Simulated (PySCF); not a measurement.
Ligand exchange on a metal centre used in film growth or etching (Ta F-CH3). Gas-phase values, no solvent.

Computed with B3LYP-D3(BJ)/def2-TZVP // PBE-D3(BJ)/def2-SVP (PySCF). B3LYP has the VWN-RPA correlation part, as in Gaussian. 

| species | HOMO–LUMO gap (eV) | charge on the central atom (Mulliken) (e) | coordination number | mean distance from the central atom to its bonded neighbours (Å) | LUMO (eV) |
|---|---|---|---|---|---|
| 0 of 5 F replaced by CH3 ([Ta(F)5]) | 8.88 | 1.81 | 5 | 1.881 | -3.07 |
| 1 of 5 F replaced by CH3 | … | 1.61 | 5 | … | -2.83 |
| 3 of 5 F replaced by CH3 ([Ta(F)2(CH3)3]) | … | 1.38 | 5 | 2.065 | -2.26 |
| 4 of 5 F replaced by CH3 | … | 1.25 | 5 | 2.127 | … |
| 5 of 5 F replaced by CH3 | 5.20 | 1.30 | 5 | 2.180 | … |

### Question
What belongs in the gaps?

### Answer

- 1 of 5 F replaced by CH3, HOMO–LUMO gap (eV): 6.72
- 1 of 5 F replaced by CH3, mean distance from the central atom to its bonded neighbours (Å): 1.939
- 3 of 5 F replaced by CH3 ([Ta(F)2(CH3)3]), HOMO–LUMO gap (eV): 5.44
- 4 of 5 F replaced by CH3, HOMO–LUMO gap (eV): 5.03
- 4 of 5 F replaced by CH3, LUMO (eV): -2.24
- 5 of 5 F replaced by CH3, LUMO (eV): -1.76
